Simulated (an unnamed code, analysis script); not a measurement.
# MnO2: bilinear and biquadratic exchange by hand

Does a Heisenberg term describe MnO2? Work out the constants by hand from 90° and 180°, and test them at other angles.

Calculated with the unnamed code; PBE with U = 5.2 eV on Mn d (ortho-atomic projectors), PAW set soft_1.

### Step 1. The structure

It takes space group P-3m1 (No. 164, trigonal). Conventional cell: a = 2.857 Å, b = 2.857 Å, c = 4.601 Å, α = 90.00°, β = 90.00°, γ = 120.00°. Mn has 6 O at 1.90 Å nearest. Nearest to O lie 3 Mn at 1.90 Å. Farther neighbours and most contacts between anions are not listed.

The cell comes from the Materials Project, a database of computed structures, and the real compound, where it exists, may take another one.

The cell of this run holds 6 atoms, 2 of them with a starting moment; values «a cell» refer to the cell of the run in question.

### Step 2. One of the runs

The input, input.yaml:

```yaml
crystal:
  lattice:
    - [2.8565781804, 0.0, 0.0]
    - [-1.4282890902, 2.4738692722, 0.0]
    - [0.0, 0.0, 9.2027481178]
  atoms:
    - { symbol: Mn, position: [0.0, 0.0, 0.25], spin: 2.86, spin_axis: [0.0, 0.0, 1.0] }
    - { symbol: Mn, position: [0.0, 0.0, 0.75], spin: 2.86, spin_axis: [0.0, 0.0, -1.0] }
    - { symbol: O, position: [0.66666667, 0.33333333, 0.146853715] }
    - { symbol: O, position: [0.66666667, 0.33333333, 0.646853715] }
    - { symbol: O, position: [0.33333333, 0.66666667, 0.353146285] }
    - { symbol: O, position: [0.33333333, 0.66666667, 0.853146285] }
kpoints:
  mp_grid: { grid: [8, 8, 2] }
hamiltonian:
  xc: pbe
  hubbard:
    projectors: ortho-atomic
    sites: [{ species: Mn, l: d, u_eff: 5.2 }]
  pseudopotentials: { kind: paw, paw: { folder: soft_1 } }
scf:
  occupations: { method: fermi_dirac, width: 0.02 }
  max_iter: 120
  convergence: { dr2_threshold: 1.0e-08 }
basis:
  ecutwfc: 420.0
magnetization:
  noncollinear: true
magnetic_configurations:
  lock: { kind: ray, floor_fraction: 0.25 }
  seed: cold
  angular_fan:
    site: 1
    rotation_axis: [0, 1, 0]
    angles_deg: [0, 10, 20, 45, 90, 180]
  four_state: { pairs: [[0, 1]], components: [xx], spectator_axis: [0, 0, 1] }
checkpoint:
  read: start
```

The run is started by

```bash
> dft run input.yaml --threads 4 --pin off --max-ram 8192MiB --backend cpu --events-out ev --progress --plain --runs-dir out
```

Numbers of over 12 decimals in the logs are rounded to 6 here.

What it wrote:

```text
[...]
fan1.20                  converged     -10060.6794485                    -0.078     7.75e-5       1.55e-4      0    0     2
  fan1.90                  converged     -10060.6806676                    -1.297     2.28e-4       4.55e-4      0    0     2
  fan1.180                 converged     -10060.6819654                    -2.595    3.51e-16      7.01e-16      0    0    12
  no lower state was looked for behind 7 of the runs: none is made under a magnetisation constraint held to the close
[key lines of the parts left out:]
SCF converged after 4 iterations
Magnetization: |M| = 0.0000 μB,  M = (+0.0000, -0.0000, -0.0000) μB
Free energy (F): -10060.679370 eV
Fermi energy:    8.237394 eV
```

Wall time 5.8 min (4 threads of Arm Neoverse V1, shared host); peak memory 0.85 GiB.

### Step 3. The energies

The batch turns atom 1 of the input (counted from 0, Mn) about y, from the antiferromagnetic reference. Energies are those of the cell, corrected to the locked directions.

| angle θ (°) | E (meV) | turned moment (μB) |
| --- | --- | --- |
| 0 | 0.00 | 2.862 |
| 10 | -0.02 | 2.862 |
| 20 | -0.08 | 2.862 |
| 45 | ? | 2.862 |
| 90 | -1.30 | 2.862 |
| 180 | -2.60 | 2.863 |

Wanted: E at 45°.

### Step 4. Two constants

A bilinear term goes as cos θ and a biquadratic one as cos²θ, so E(θ) = A (1 − cos θ) + B sin²θ. At 180° the sine vanishes: A = E(180°)/2 = -2.60/2 = -1.300 meV. At 90°, E = A + B, so B = -1.30 − (-1.300) = 0.000 meV.

| θ (°) | from A and B (meV) | computed (meV) |
| --- | --- | --- |
| 10 | -0.02 | -0.02 |
| 20 | -0.08 | -0.08 |

At 45°: -1.300 × 0.2929 + (0.000) × 0.5000 = -0.3808 meV.

### Step 5. What came out

* A: -1.3 meV
* B: 0 meV
* predicted at 45°: -0.381 meV
* computed at 45°: -0.38 meV

**Reading.** The two constants predict -0.3808 meV, and the batch gave -0.38 meV. |B| is 0 % of |A|, so a Heisenberg term carries nearly all. A < 0: the reversed state lies lower than the reference. With two magnetic atoms a cell and E = −Σ J e·e over ordered pairs, A = 2 s J_sum with s = -1 for the reference, so the couplings of one atom to all images of the other sum to 0.65 meV. Couplings of the turned atom to its own images don't enter, and spin–orbit coupling is switched off. The collinear run carried on was not the lowest order.

[Logs and program files are shortened in this print: banners, set-up blocks, solver, clock and traceback lines can be left out without a mark of their own.]

[Logs are printed without paths, hosts, clocks, repeated set-up lines and the standing remarks that a program may print on its own settings, such as how far it seeks lower states.]

[Hosts, paths, dates, database ids (printed as entryN), source tags and the programs' standing remarks are cut or masked in the printed files.]
